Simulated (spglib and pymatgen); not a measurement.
## Sm$_{2}$MgSi$_{2}$: one structure

```yaml
crystal:
  lattice:
    - [7.30186, 0.00000, 0.00000]
    - [0.00000, 7.30186, 0.00000]
    - [0.00000, 0.00000, 4.31314]
  atoms:
    - { symbol: Sm, position: [0.67927, 0.17927, 0.50000] }
    - { symbol: Sm, position: [0.32073, 0.82073, 0.50000] }
    - { symbol: Sm, position: [0.82073, 0.67927, 0.50000] }
    - { symbol: Sm, position: [0.17927, 0.32073, 0.50000] }
    - { symbol: Mg, position: [0.00000, 0.00000, 0.00000] }
    - { symbol: Mg, position: [0.50000, 0.50000, 0.00000] }
    - { symbol: Si, position: [0.11559, 0.61559, 0.00000] }
    - { symbol: Si, position: [0.88441, 0.38441, 0.00000] }
    - { symbol: Si, position: [0.38441, 0.11559, 0.00000] }
    - { symbol: Si, position: [0.61559, 0.88441, 0.00000] }
```

Problem. Compute the reciprocal basis b1, b2, b3 (a_i·b_j = 2π δ_ij).

Solution. rows in 1/Å:
```
0.8605  0.0000  0.0000
0.0000  0.8605  0.0000
0.0000  0.0000  1.4568
```

Zone volume 1.079 Å⁻³.

Problem. How many irreducible k-points remain of a Γ-centred 3×3×5 mesh, with time reversal?

Solution. 9 of 45.

The structure is the DFT-relaxed one (GGA, GGA+U or r2SCAN) of Materials Project entry mp-1208848. By spglib and pymatgen, symprec 0.01 Å.
